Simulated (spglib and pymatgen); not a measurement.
```cif
data_Cs4Na4O12Ti4
_chemical_formula_sum 'Cs4 Na4 Ti4 O12'
_space_group_name_H-M_alt 'Cmcm'
_space_group_IT_number 63
_space_group_name_Hall '-C 2c 2'
_cell_length_a 6.07521
_cell_length_b 11.39441
_cell_length_c 5.67114
_cell_angle_alpha 90.000
_cell_angle_beta 90.000
_cell_angle_gamma 90.000
loop_
_atom_site_label
_atom_site_type_symbol
_atom_site_symmetry_multiplicity
_atom_site_Wyckoff_symbol
_atom_site_fract_x
_atom_site_fract_y
_atom_site_fract_z
_atom_site_occupancy
Cs1 Cs 4 c 0.00000 0.26766 0.25000 1
Na1 Na 4 c 0.00000 0.57382 0.25000 1
Ti1 Ti 4 c 0.00000 0.04887 0.75000 1
O1 O 4 c 0.00000 0.20423 0.75000 1
O2 O 8 e 0.21072 0.00000 0.00000 1
```

### Question
Which lines does a powder of this crystal give with Cu Kα radiation (λ = 1.54184 Å)?

### Answer
Simulated powder pattern, Cu Kα, λ = 1.54184 Å (kinematic, ideal powder, no thermal factors, no anomalous dispersion; the 30 strongest lines at most, above 1 %, up to 2θ = 90°):

```
2θ (°)  d (Å)  I/Imax (%)    hkl
------  -----  ----------  -----
15.55   5.697          11  (020)
16.54   5.361         5.3  (110)
22.12   4.019         9.2  (021)
22.83   3.896          57  (111)
27.70   3.221         9.4  (130)
29.40   3.038          37  (200)
31.40   2.849          24  (040)
31.55   2.836          29  (002)
31.96   2.800         100  (131)
33.43   2.680          20  (220)
35.36   2.539          18  (022)
43.56   2.078         7.6  (240)
43.67   2.073          41  (202)
45.12   2.010         6.4  (042)
48.39   1.881         8.2  (311)
50.69   1.801         7.5  (061)
51.24   1.783         7.0  (113)
53.79   1.704          22  (331)
54.77   1.676          17  (242)
56.44   1.630          19  (133)
57.21   1.610         7.6  (260)
58.49   1.578         7.4  (062)
59.69   1.549         8.8  (261)
61.01   1.519         6.4  (400)
61.17   1.515         8.8  (171)
65.88   1.418         5.5  (004)
70.31   1.339         6.2  (402)
72.83   1.299         8.7  (333)
73.75   1.285         5.0  (204)
85.67   1.134         5.7  (531)
```

The structure is the DFT-relaxed one (GGA, GGA+U or r2SCAN) of Materials Project entry mp-560791. Analysis: spglib and pymatgen, 0.01 Å.
